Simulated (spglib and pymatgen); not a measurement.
V4(OF3)3: a form to analyse

An unreduced description of a crystal follows.

```
CELL_PARAMETERS angstrom
     -5.17374    -5.65119    16.82296
      7.60236     4.63145     0.00000
      4.95759     3.61172    16.82296
ATOMIC_POSITIONS crystal
  F  0.86547 0.72333 0.11150
  F  0.87247 0.67433 0.87490
  F  0.49957 0.37723 0.27250
  F  0.06477 0.82093 0.55710
  F  0.48227 0.82983 0.04610
  F  0.08237 0.77943 0.31700
  F  0.09247 0.85693 0.03400
  F  0.47887 0.18073 0.62100
  F  0.07987 0.27893 0.07290
  F  0.52637 0.40483 0.75010
  F  0.90407 0.71283 0.34250
  F  0.06887 0.26623 0.58280
  F  0.09397 0.34633 0.28560
  F  0.85727 0.15123 0.14700
  F  0.48487 0.19833 0.11330
  F  0.08977 0.35083 0.78330
  F  0.08567 0.78503 0.81170
  F  0.88027 0.72803 0.59490
  O  0.89727 0.27363 0.82980
  O  0.49077 0.86803 0.53000
  O  0.46187 0.64303 0.39340
  O  0.89757 0.21043 0.60520
  O  0.48307 0.66923 0.87250
  O  0.92697 0.30723 0.30360
  V  0.42027 0.92103 0.13870
  V  0.50457 0.55923 0.80820
  V  0.49837 0.77243 0.93880
  V  0.41527 0.16023 0.27340
  V  0.48207 0.53633 0.32910
  V  0.44187 0.19023 0.74910
  V  0.47747 0.75723 0.45970
  V  0.47527 0.98503 0.58680
```

Question: What is the symmetry of this crystal? Give space group, standard cell and sites.

Answer: Triclinic, point group 1, Pearson symbol aP32; the primitive cell holds 32 atoms. Sites, in one of the equivalent choices of origin:

Space group P1 (No. 1); a = 5.0734 Å, b = 5.2769 Å, c = 17.0279 Å, α = 89.10°, β = 81.80°, γ = 61.36°

```tsv
atom	site	symmetry	x	y	z
V	1a	1	0.7505	0.6278	0.8741
V	1a	1	0.7448	0.1012	0.3741
V	1a	1	0.5250	0.2717	0.7481
V	1a	1	0.5254	0.7512	0.2497
V	1a	1	0.2157	0.9067	0.6256
V	1a	1	0.2191	0.3858	0.1279
V	1a	1	0.9805	0.9849	0.9990
V	1a	1	0.9715	0.5278	0.4959
O	1a	1	0.7836	0.8064	0.4397
O	1a	1	0.8480	0.7956	0.9577
O	1a	1	0.8471	0.0945	0.6640
O	1a	1	0.8510	0.5722	0.1675
O	1a	1	0.6519	0.4629	0.7922
O	1a	1	0.6569	0.9470	0.2925
F	1a	1	0.3286	0.8577	0.9139
F	1a	1	0.7647	0.3293	0.9412
F	1a	1	0.7318	0.9327	0.8100
F	1a	1	0.3484	0.0385	0.7090
F	1a	1	0.3185	0.3310	0.4121
F	1a	1	0.3492	0.5169	0.2134
F	1a	1	0.1701	0.3994	0.8343
F	1a	1	0.1678	0.9024	0.3363
F	1a	1	0.1842	0.7151	0.5351
F	1a	1	0.2726	0.5651	0.6843
F	1a	1	0.7231	0.4263	0.3165
F	1a	1	0.8183	0.2820	0.4653
F	1a	1	0.1726	0.2112	0.0368
F	1a	1	0.6681	0.6685	0.5886
F	1a	1	0.2795	0.0396	0.1835
F	1a	1	0.2352	0.6868	0.0634
F	1a	1	0.2269	0.2016	0.5588
F	1a	1	0.6698	0.1603	0.0897
```

Structure: Materials Project mp-759536, relaxed with DFT. (spglib and pymatgen; tolerance 0.01 Å.)
